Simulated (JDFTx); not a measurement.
An input for a modified build of JDFTx (CaIn(100), linear PCM (GLSSA13), water, 1 M KF; bohr, hartree) and the course of its log:

```
lattice \
  7.2629166956 0.0000000000 0.0000000000 \
  0.0000000000 7.2629166956 0.0000000000 \
  0.0000000000 0.0000000000 37.4165772676
coords-type Lattice
ion Ca 0.0000000000 0.0000000000 0.0000000000 0
ion In 0.5000000000 0.5000000000 -0.0970547980 0
ion In 0.5000000000 0.5000000000 0.0970547980 0
ion-species pseudo/ca_pbe_v1.upf
ion-species pseudo/in_pbe_v1.4.upf
elec-cutoff 20 100
elec-ex-corr gga-PBE
coulomb-interaction Slab 001
coulomb-truncation-embed 0 0 0
kpoint-folding 6 6 1
elec-smearing Fermi 0.01
elec-n-bands 27
target-mu -0.170517
electronic-scf nIterations 100 energyDiffThreshold 1e-07
fluid LinearPCM
pcm-variant GLSSA13
fluid-solvent H2O
fluid-cation K+ 1
fluid-anion F- 1
fluid-minimize nIterations 400 knormThreshold 1e-12
wavefunction read f0.wfns
elec-initial-eigenvals f0.eigenvals
elec-initial-fillings read f0.fillings
fluid-initial-state f0.fluidState
dump-name f0_u4.$VAR
dump End State Ecomponents EigStats BandEigs Forces ElecDensity IonicPositions Fillings Kpoints Dtot FluidDebug BoundCharge FluidDensity
```

```
[one cycle in 5 is shown, and the last three; fluid-solver lines are left out]
	FillingsUpdate:  mu: -0.170517000  nElectrons: 33.719984
SCF: Cycle:  0   G: -147.015233644832790   dG: +6.434e-01   |Residual|: 9.159e-02   |deigs|: 3.288e-06
	FillingsUpdate:  mu: -0.170517000  nElectrons: 35.540174
SCF: Cycle:  5   G: -147.658825024989738   dG: -3.316e-03   |Residual|: 1.038e-02   |deigs|: 1.199e-03
	FillingsUpdate:  mu: -0.170517000  nElectrons: 35.454674
SCF: Cycle: 10   G: -147.658479803515320   dG: +6.217e-03   |Residual|: 1.014e-02   |deigs|: 2.891e-03
	FillingsUpdate:  mu: -0.170517000  nElectrons: 35.393389
SCF: Cycle: 15   G: -147.665480014525798   dG: -4.512e-05   |Residual|: 1.156e-03   |deigs|: 1.350e-03
	FillingsUpdate:  mu: -0.170517000  nElectrons: 35.411741
SCF: Cycle: 20   G: -147.665567490853192   dG: +2.912e-07   |Residual|: 2.519e-04   |deigs|: 4.047e-05
	FillingsUpdate:  mu: -0.170517000  nElectrons: 35.416557
SCF: Cycle: 25   G: -147.665570694231235   dG: -3.508e-08   |Residual|: 9.177e-05   |deigs|: 2.255e-04
	FillingsUpdate:  mu: -0.170517000  nElectrons: 35.415681
SCF: Cycle: 30   G: -147.665570451208765   dG: +5.197e-07   |Residual|: 1.102e-04   |deigs|: 6.092e-05
	FillingsUpdate:  mu: -0.170517000  nElectrons: 35.414115
SCF: Cycle: 35   G: -147.665570195422106   dG: -1.046e-07   |Residual|: 1.453e-04   |deigs|: 3.971e-05
	FillingsUpdate:  mu: -0.170517000  nElectrons: 35.411465
SCF: Cycle: 40   G: -147.665571169135063   dG: -3.596e-07   |Residual|: 1.266e-04   |deigs|: 6.374e-05
	FillingsUpdate:  mu: -0.170517000  nElectrons: 35.405261
SCF: Cycle: 45   G: -147.665573726014969   dG: -2.403e-06   |Residual|: 1.085e-04   |deigs|: 1.481e-04
	FillingsUpdate:  mu: -0.170517000  nElectrons: 35.404322
SCF: Cycle: 50   G: -147.665573918152234   dG: -2.463e-07   |Residual|: 1.664e-04   |deigs|: 2.836e-05
	FillingsUpdate:  mu: -0.170517000  nElectrons: 35.398585
SCF: Cycle: 55   G: -147.665575225297772   dG: -1.557e-06   |Residual|: 9.463e-05   |deigs|: 3.295e-04
	FillingsUpdate:  mu: -0.170517000  nElectrons: 35.395680
SCF: Cycle: 60   G: -147.665575639021540   dG: +1.694e-07   |Residual|: 1.373e-04   |deigs|: 3.638e-05
	FillingsUpdate:  mu: -0.170517000  nElectrons: 35.379534
SCF: Cycle: 65   G: -147.665577050432802   dG: +1.588e-07   |Residual|: 2.294e-04   |deigs|: 1.139e-05
	FillingsUpdate:  mu: -0.170517000  nElectrons: 35.374471
SCF: Cycle: 70   G: -147.665575404753866   dG: +2.900e-06   |Residual|: 2.834e-04   |deigs|: 4.046e-05
	FillingsUpdate:  mu: -0.170517000  nElectrons: 35.379681
SCF: Cycle: 75   G: -147.665580041599640   dG: -5.444e-07   |Residual|: 1.653e-04   |deigs|: 6.333e-05
	FillingsUpdate:  mu: -0.170517000  nElectrons: 35.382747
SCF: Cycle: 80   G: -147.665579436015918   dG: +1.136e-06   |Residual|: 2.101e-04   |deigs|: 2.444e-04
	FillingsUpdate:  mu: -0.170517000  nElectrons: 35.360073
SCF: Cycle: 85   G: -147.665582256432742   dG: -9.612e-08   |Residual|: 3.375e-04   |deigs|: 1.821e-04
	FillingsUpdate:  mu: -0.170517000  nElectrons: 35.365908
SCF: Cycle: 90   G: -147.665579414402487   dG: -2.256e-06   |Residual|: 2.643e-04   |deigs|: 2.107e-04
	FillingsUpdate:  mu: -0.170517000  nElectrons: 35.356580
SCF: Cycle: 95   G: -147.665582277780288   dG: -1.321e-05   |Residual|: 3.542e-04   |deigs|: 3.778e-04
	FillingsUpdate:  mu: -0.170517000  nElectrons: 35.353152
SCF: Cycle: 97   G: -147.665579326461966   dG: +2.546e-07   |Residual|: 3.851e-04   |deigs|: 7.333e-05
	FillingsUpdate:  mu: -0.170517000  nElectrons: 35.361439
SCF: Cycle: 98   G: -147.665579924436656   dG: -5.980e-07   |Residual|: 3.439e-04   |deigs|: 1.430e-04
	FillingsUpdate:  mu: -0.170517000  nElectrons: 35.373975
SCF: Cycle: 99   G: -147.665575748765463   dG: +4.176e-06   |Residual|: 3.492e-04   |deigs|: 2.438e-04
SCF: None of the convergence criteria satisfied after 100 iterations.
IonicMinimize: Iter:   0  G: -147.665575748765463  |grad|_K:  0.000e+00
IonicMinimize: Converged (|grad|_K<1.000000e-04).
```

This run gave no converged result. The loop ran out of cycles short of its threshold. It has stalled and not diverged: the last ten energies span 2e-05 Ha, so the total is near its end, but levels, forces and the electron count aren't shown converged.
